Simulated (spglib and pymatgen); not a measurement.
Total pair distribution g(r) of the ideal crystal, all pairs weighted alike, broadened by a Gaussian of σ = 0.08 Å:

```
r (Å) | g(r)
      2.1 |  0.00
      2.2 |  0.01
      2.3 | ## 0.29
      2.4 | ########### 1.42
      2.5 | ################# 2.21
      2.6 | ########################### 3.56
      2.7 | ########################### 3.49
      2.8 | ######### 1.17
      2.9 | # 0.15
      3.0 |  0.01
      3.1 |  0.00
      3.2 |  0.00
      3.3 |  0.00
      3.4 |  0.00
      3.5 |  0.00
      3.6 |  0.00
      3.7 |  0.00
      3.8 |  0.06
      3.9 | #### 0.53
      4.0 | ########## 1.34
      4.1 | ##################### 2.68
      4.2 | ############################## 3.89
      4.3 | ##################### 2.78
      4.4 | ################ 2.03
      4.5 | ######## 0.98
      4.6 | # 0.16
      4.7 | ## 0.30
      4.8 | ########### 1.46
      4.9 | ####################### 2.93
      5.0 | ######################### 3.23
      5.1 | ############# 1.69
      5.2 | #### 0.48
      5.3 | # 0.07
      5.4 |  0.00
      5.5 |  0.00
      5.6 |  0.03
      5.7 | # 0.14
      5.8 | ### 0.38
      5.9 | ###### 0.75
      6.0 | ####### 0.96
```

**Question.** Which structure gives this pair distribution?
A) CuP4Se4I, Cmce (No. 64), a = 14.9297 Å, b = 12.8075 Å, c = 12.6090 Å, α = β = γ = 90.00°
B) In2BiSe4I, Pnma (No. 62), a = 14.1822 Å, b = 4.1915 Å, c = 17.3151 Å, α = β = γ = 90.00°
C) InCuSnSe4, I-4 (No. 82), a = b = 5.9002 Å, c = 11.4818 Å, α = β = γ = 90.00°
D) In2CuSe3I, Cm (No. 8), a = 14.2237 Å, b = 4.1882 Å, c = 7.3161 Å, α = γ = 90.00°, β = 100.05°

**Answer.** D, In2CuSe3I, Cm (No. 8), a = 14.2237 Å, b = 4.1882 Å, c = 7.3161 Å, α = γ = 90.00°, β = 100.05°

Other candidates: CuP4Se4I, DFT-relaxed, Materials Project mp-571015; In2BiSe4I, DFT-relaxed, Materials Project mp-1201600; InCuSnSe4, DFT-relaxed, Materials Project mp-1224129.

Coordinates from mp-1224181 of the Materials Project (computed, not measured). Worked out with spglib and pymatgen to 0.01 Å.
